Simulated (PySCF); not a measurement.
Gas-phase reaction: GeCl3 + 3 H ⇌ GeH3Cl + 2 Cl

Energies from PySCF, thermal terms from the rigid-rotor harmonic-oscillator model, ideal gas at 1 bar. † marks an energy on the PBE0/def2-TZVP geometry and frequencies; other levels use their own. CCSD(T) freezes the core. Open shells (unrestricted): GeCl3 (multiplicity 2), H (multiplicity 2), Cl (multiplicity 2, electronic degeneracy 6); the rest are closed-shell singlets. Spin-orbit splitting is ignored; it lowers the true energy and changes the entropy of Cl. Ge: all electrons, no relativistic terms. GeCl3: computed as isolated molecules; such fragments, hydroxides, amides, oligomers or adducts are transient or little studied in the gas. CCSD(T) isn't extrapolated to the basis-set limit. The harmonic model lacks anharmonicity and excited electronic states, which grow with temperature; levels with a mode under 35 cm⁻¹ are left out.

ΔH° and ΔS° at 298 K: CCSD(T)/def2-SVP† -265 kJ, -80 J/K; PBE/def2-TZVP† -165 kJ, -80 J/K; PBE0/def2-SVP† -200 kJ, -80 J/K; PBE0/def2-TZVP -193 kJ, -80 J/K; LDA/def2-TZVP† -167 kJ, -80 J/K.

### Question
With the heat capacities included, give log10 K (1 bar) at 500, 600, 1600, 1800, 2000 K from CCSD(T)/def2-SVP†, PBE/def2-TZVP†, PBE0/def2-SVP†, PBE0/def2-TZVP, LDA/def2-TZVP†.

### Answer
```tsv
T (K)	CCSD(T)/def2-SVP†	PBE/def2-TZVP†	PBE0/def2-SVP†	PBE0/def2-TZVP	LDA/def2-TZVP†
500	23.3	12.9	16.5	15.8	13.1
600	18.5	9.8	12.9	12.2	10.0
1600	3.3	0.0	1.1	0.9	0.1
1800	2.2	-0.7	0.3	0.1	-0.6
2000	1.4	-1.2	-0.3	-0.5	-1.2
```
